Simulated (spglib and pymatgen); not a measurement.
**Ca3Pt2 in R-3**

Space group R-3, hexagonal axes (No. 148); a = 8.7957 Å, b = 8.7957 Å, c = 16.8779 Å, α = 90.00°, β = 90.00°, γ = 120.00°

```
atom  site  symmetry       x       y       z
----  ----  --------  ------  ------  ------
Ca      3a       -3.  0.0000  0.0000  0.0000
Ca     18f         1  0.0718  0.4134  0.2609
Ca      6c        3.  0.0000  0.0000  0.2004
Pt     18f         1  0.3134  0.0544  0.1002
```

### Question
List all atoms of the conventional cell.

### Answer
45 atoms, in fractional coordinates:

```json
[
 {"atom": "Ca", "x": "0.0000", "y": "0.0000", "z": "0.0000"},
 {"atom": "Ca", "x": "0.3333", "y": "0.6667", "z": "0.6667"},
 {"atom": "Ca", "x": "0.6667", "y": "0.3333", "z": "0.3333"},
 {"atom": "Ca", "x": "0.0083", "y": "0.2615", "z": "0.5942"},
 {"atom": "Ca", "x": "0.0718", "y": "0.4134", "z": "0.2609"},
 {"atom": "Ca", "x": "0.0801", "y": "0.6749", "z": "0.0724"},
 {"atom": "Ca", "x": "0.2533", "y": "0.9917", "z": "0.5942"},
 {"atom": "Ca", "x": "0.2615", "y": "0.2533", "z": "0.4058"},
 {"atom": "Ca", "x": "0.3251", "y": "0.4051", "z": "0.0724"},
 {"atom": "Ca", "x": "0.3416", "y": "0.9282", "z": "0.2609"},
 {"atom": "Ca", "x": "0.4051", "y": "0.0801", "z": "0.9276"},
 {"atom": "Ca", "x": "0.4134", "y": "0.3416", "z": "0.7391"},
 {"atom": "Ca", "x": "0.5866", "y": "0.6584", "z": "0.2609"},
 {"atom": "Ca", "x": "0.5949", "y": "0.9199", "z": "0.0724"},
 {"atom": "Ca", "x": "0.6584", "y": "0.0718", "z": "0.7391"},
 {"atom": "Ca", "x": "0.6749", "y": "0.5949", "z": "0.9276"},
 {"atom": "Ca", "x": "0.7385", "y": "0.7467", "z": "0.5942"},
 {"atom": "Ca", "x": "0.7467", "y": "0.0083", "z": "0.4058"},
 {"atom": "Ca", "x": "0.9199", "y": "0.3251", "z": "0.9276"},
 {"atom": "Ca", "x": "0.9282", "y": "0.5866", "z": "0.7391"},
 {"atom": "Ca", "x": "0.9917", "y": "0.7385", "z": "0.4058"},
 {"atom": "Ca", "x": "0.0000", "y": "0.0000", "z": "0.2004"},
 {"atom": "Ca", "x": "0.0000", "y": "0.0000", "z": "0.7996"},
 {"atom": "Ca", "x": "0.3333", "y": "0.6667", "z": "0.4663"},
 {"atom": "Ca", "x": "0.3333", "y": "0.6667", "z": "0.8671"},
 {"atom": "Ca", "x": "0.6667", "y": "0.3333", "z": "0.1329"},
 {"atom": "Ca", "x": "0.6667", "y": "0.3333", "z": "0.5337"},
 {"atom": "Pt", "x": "0.0199", "y": "0.6123", "z": "0.5665"},
 {"atom": "Pt", "x": "0.0544", "y": "0.7410", "z": "0.8998"},
 {"atom": "Pt", "x": "0.0743", "y": "0.3533", "z": "0.7669"},
 {"atom": "Pt", "x": "0.2590", "y": "0.3134", "z": "0.8998"},
 {"atom": "Pt", "x": "0.2789", "y": "0.9257", "z": "0.7669"},
 {"atom": "Pt", "x": "0.3134", "y": "0.0544", "z": "0.1002"},
 {"atom": "Pt", "x": "0.3533", "y": "0.2789", "z": "0.2331"},
 {"atom": "Pt", "x": "0.3877", "y": "0.4077", "z": "0.5665"},
 {"atom": "Pt", "x": "0.4077", "y": "0.0199", "z": "0.4335"},
 {"atom": "Pt", "x": "0.5923", "y": "0.9801", "z": "0.5665"},
 {"atom": "Pt", "x": "0.6123", "y": "0.5923", "z": "0.4335"},
 {"atom": "Pt", "x": "0.6467", "y": "0.7211", "z": "0.7669"},
 {"atom": "Pt", "x": "0.6866", "y": "0.9456", "z": "0.8998"},
 {"atom": "Pt", "x": "0.7211", "y": "0.0743", "z": "0.2331"},
 {"atom": "Pt", "x": "0.7410", "y": "0.6866", "z": "0.1002"},
 {"atom": "Pt", "x": "0.9257", "y": "0.6467", "z": "0.2331"},
 {"atom": "Pt", "x": "0.9456", "y": "0.2590", "z": "0.1002"},
 {"atom": "Pt", "x": "0.9801", "y": "0.3877", "z": "0.4335"}
]
```

Coordinates from mp-984698 of the Materials Project (computed, not measured). (spglib and pymatgen; tolerance 0.01 Å.)
